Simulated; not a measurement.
# N on Cu(100): change of the work function, part 4 of 4

Wanted: Δφ(θ) for N/Cu(100), starting from the hollow site.

Plane-wave DFT, PBE, built-in PAW.

So far, work function, upper face (eV): step 2 (the clean slab) 4.57; step 3 (37 atoms, coverage 0.111 ML, cell 3x3) 4.71; step 4 (17 atoms, coverage 0.25 ML, cell 2x2) 4.95; step 5 (18 atoms, coverage 0.5 ML, cell 2x2) 4.67.

## (6) Adsorbate added, k-mesh 12×12×1, coverage 1 ML

System of this step: Cu4N (N/Cu(100)). The cell holds 5 atoms: 4 Cu and 1 N. Its edges and angles: a = 2.553 Å, b = 2.553 Å, c = 24.473 Å, α = 90.0°, β = 90.0°, γ = 90.0°. Vacuum lies along c.

Another coverage, to see how the dipoles act on each other as their distance changes.

input.yaml

```yaml
crystal:
  lattice:
    - [2.5526554801, 0.0, 0.0]
    - [0.0, 2.5526554801, 0.0]
    - [0.0, 0.0, 24.4733545951]
  atoms:
    - { symbol: Cu, position: [0.5, 0.5, 0.3677468884] }
    - { symbol: Cu, position: [0.0, 0.0, 0.4415005699] }
    - { symbol: Cu, position: [0.5, 0.5, 0.516534416] }
    - { symbol: Cu, position: [0.0, 0.0, 0.5891292667] }
    - { symbol: "N", position: [0.5, 0.5, 0.6322531116] }
kpoints:
  mp_grid: { grid: [12, 12, 1] }
hamiltonian:
  xc: pbe
scf:
  occupations: { method: fermi_dirac, width: 0.1 }
  convergence: { dr2_threshold: 1.0e-08 }
efield:
  axis: 3
  dipole_correction: true
  ramp_position: 0.97
  ramp_width: 0.06
relax:
  f_tol: 0.02
  max_steps: 60
  constraints: [{ sites: [0, 1] }]
output:
  write_potential: true
  write_density: true
  volumetric_format: npy
```

Started as:

```bash
> dft run input.yaml --threads 4 --pin off --max-ram 16384MiB --backend cpu --events-out ev --progress --plain --runs-dir out
```

Numbers of over 12 decimals in the logs are rounded to 6 here.

What it wrote:

```text
[...]
Crystal: 5 atoms, lattice volume = 159.470 Å³
Basis set: ecut = 420 eV, 3133 PW (Γ), exchange–correlation on 36×36×360 points (8 copies of the dense FFT grid, shifted against one another)
Bands: 49, of which v1, the nominal top of the filled ones, is band 41 counted from 1 (40 counted from 0)
Symmetry: 8 space group operations
[...]
--- Relaxed structure (6 steps of the walk, 6 accepted, 0 SCFs on fresh bases) ---
  F+E_penalty+E_count = -26881.31589216 eV   max|allowed force component| = 9.899e-4 eV/Å
  atoms:
    - { symbol: Cu, position: [0.5, 0.5, 0.3677468884] }
    - { symbol: Cu, position: [0.0, 0.0, 0.4415005699] }
    - { symbol: Cu, position: [0.5, 0.5, 0.515395] }
    - { symbol: Cu, position: [0, 0.0, 0.600141] }
    - { symbol: N, position: [0.5, 0.5, 0.623639] }
[key lines of the parts left out:]
SCF converged after 7 iterations
Free energy (F): -26881.315892 eV
Fermi energy:    1.879164 eV
Dipole field:    D = -0.068682 V/Å  (p = -0.060528 e·Å, saw-weighted, corrected)
Work function:   Φ+ = 6.1581 eV   Φ− = 4.4773 eV
```

Wall time 45 s (4 threads of Arm Neoverse V1, shared host); peak memory 0.54 GiB.

The steps of the relaxation:

```csv
step,energy less that of the first step (eV),largest force component (eV/Å)
1,0.0000,2.1334
2,-0.1457,1.7977
3,-0.4873,0.2494
4,-0.4935,0.0750
5,-0.4945,0.0276
6,-0.4946,0.0010
```

The run keeps the 8 symmetry operations that it works with, so distortions that break them were not tested.

The atoms that moved most (Å):

```csv
atom,dx,dy,dz,length
Cu4,0.000,0.000,0.269,0.269
N5,0.000,0.000,-0.211,0.211
Cu3,0.000,0.000,-0.028,0.028
```

Final coordinates:

```xyz
5
Lattice="2.5527 0.0000 0.0000 0.0000 2.5527 0.0000 0.0000 0.0000 24.4734" Properties=species:S:1:pos:R:3
Cu    1.2763    1.2763    9.0000
Cu    0.0000    0.0000   10.8050
Cu    1.2763    1.2763   12.6134
Cu    0.0000    0.0000   14.6875
N     1.2763    1.2763   15.2625
```

Running mean over 1.805 Å of the planar mean; the ramp of the sawtooth is left out. The electron's electrostatic potential energy less the Fermi level by z:

z (Å), electron's electrostatic potential energy less the Fermi level (eV) and a bar from the least value:
```
      3.0        4.5 ###########################
      3.5        4.5 ###########################
      4.0        4.5 ###########################
      4.5        4.5 ###########################
      5.0        4.5 ###########################
      5.5        4.5 ###########################
      6.0        4.4 ###########################
      6.5        4.4 ###########################
      7.0        4.0 ###########################
      7.5        2.7 #########################
      8.0       -1.5 ##################
      8.5       -6.2 ###########
      9.0       -8.3 ########
      9.5       -8.6 #######
     10.0       -8.7 #######
     10.5       -8.8 #######
     11.0       -8.8 #######
     11.5       -8.7 #######
     12.0       -8.7 #######
     12.5       -8.7 #######
     13.0       -7.9 #########
     13.5       -6.8 ##########
     14.0       -8.4 ########
     14.5      -12.7 #
     15.0      -13.5 
     15.5       -8.9 #######
     16.0       -1.6 ##################
     16.5        4.1 ###########################
     17.0        5.8 #############################
     17.5        6.1 ##############################
     18.0        6.1 ##############################
     18.5        6.2 ##############################
     19.0        6.2 ##############################
     19.5        6.2 ##############################
     20.0        6.2 ##############################
     20.5        6.2 ##############################
     21.0        6.2 ##############################
```

The relaxation took 6 steps and lowered the energy by 0.49 eV; the largest force on the free atoms ends at 9.9e-4 eV/Å.

The covered face has 6.16 eV, +1.59 eV against the clean one; the bare back face has moved by -0.10 eV, a measure of how thin the slab is.

## (7) Work function against coverage

This step: plane-wave DFT, PBE, built-in PAW; work function against coverage.

The runs are now put side by side.

Numbers from this step:

| Item | Value |
| --- | --- |
| work function of the clean face | 4.571 eV |
| largest change of the work function | 1.587 eV |

The work function of the covered face by coverage:

```csv
coverage (adsorbates/nm²),work function of the covered face (eV)
0.00,4.57
1.71,4.71
3.84,4.95
7.67,4.67
15.35,6.16
```

The dipole per adsorbate comes from the change of the cell's dipole. Coverage, by row:

```csv
coverage (1/nm²),coverage (ML),work function (eV),change (eV),"dipole per adsorbate, positive end outwards (debye)",mean height of the added atoms over the highest substrate atom (Å)
1.705,0.1111,4.705,0.1345,-0.35,0.393
3.837,0.25,4.947,0.3761,-0.334,0.4704
7.673,0.5,4.671,0.1008,-0.071,0.2169
15.35,1,6.158,1.587,-0.293,0.5751
```

## (8) Summary of results

```yaml
work_function_of_the_clean_face: 4.57 eV
work_function_at_0p11_ml: 4.71 eV
work_function_at_0p25_ml: 4.95 eV
work_function_at_0p5_ml: 4.67 eV
work_function_at_1_ml: 6.16 eV
dipole_per_adsorbate_at_0p11_ml_positive_end_outwards: -0.35 D
```

**Reading.** At the lowest coverage N changes the work function of Cu(100) by under 0.15 eV, within the error of so thin a slab; the largest change, +1.59 eV, comes at higher coverage. The slab has 4 layers, at the tabulated experimental lattice constant, one starting site was run, and quantum-size effects of a slab this thin can reach one or two tenths of an eV.

[Logs are printed without paths, hosts, clocks, repeated set-up lines and the standing remarks that a program may print on its own settings, such as how far it seeks lower states.]

[Hosts, paths, dates, database ids (printed as entryN), source tags and the programs' standing remarks are cut or masked in the printed files.]

[Maps of the electrostatic potential energy from the program leave out the sawtooth potential of an applied field or a dipole correction, so their vacuum need not be flat; planar profiles and work functions include it.]
